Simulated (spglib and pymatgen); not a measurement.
Simulated powder pattern, Cu Kα1, λ = 1.54056 Å (kinematic, ideal powder, no thermal factors, no anomalous dispersion; the 14 strongest lines at most, above 1 %, up to 2θ = 90°):

```json
[
 {"2θ (°)": "24.22", "I/Imax (%)": "100"},
 {"2θ (°)": "30.17", "I/Imax (%)": "35"},
 {"2θ (°)": "30.27", "I/Imax (%)": "29"},
 {"2θ (°)": "30.95", "I/Imax (%)": "21"},
 {"2θ (°)": "32.48", "I/Imax (%)": "30"},
 {"2θ (°)": "33.09", "I/Imax (%)": "25"},
 {"2θ (°)": "37.50", "I/Imax (%)": "15"},
 {"2θ (°)": "39.06", "I/Imax (%)": "43"},
 {"2θ (°)": "39.14", "I/Imax (%)": "36"},
 {"2θ (°)": "39.68", "I/Imax (%)": "26"},
 {"2θ (°)": "40.93", "I/Imax (%)": "37"},
 {"2θ (°)": "41.43", "I/Imax (%)": "32"},
 {"2θ (°)": "45.15", "I/Imax (%)": "21"},
 {"2θ (°)": "49.62", "I/Imax (%)": "22"}
]
```

Problem. Pick the candidate that matches the pattern.
A) Ho2B6Os, Pbam (No. 55), a = 9.1160 Å, b = 11.4813 Å, c = 3.6408 Å, α = β = γ = 90.00°
B) Lu2B6Os, Pbam (No. 55), a = 9.0329 Å, b = 11.3997 Å, c = 3.5985 Å, α = β = γ = 90.00°
C) Tb2B6Os, Pbam (No. 55), a = 9.1850 Å, b = 11.5482 Å, c = 3.6717 Å, α = β = γ = 90.00°

Solution. C, Tb2B6Os, Pbam (No. 55), a = 9.1850 Å, b = 11.5482 Å, c = 3.6717 Å, α = β = γ = 90.00°

Other candidates: Lu2B6Os, DFT-relaxed, Materials Project mp-1199915; Ho2B6Os, DFT-relaxed, Materials Project mp-1200778.

Coordinates from mp-1200538 of the Materials Project (computed, not measured). By spglib and pymatgen, symprec 0.01 Å.
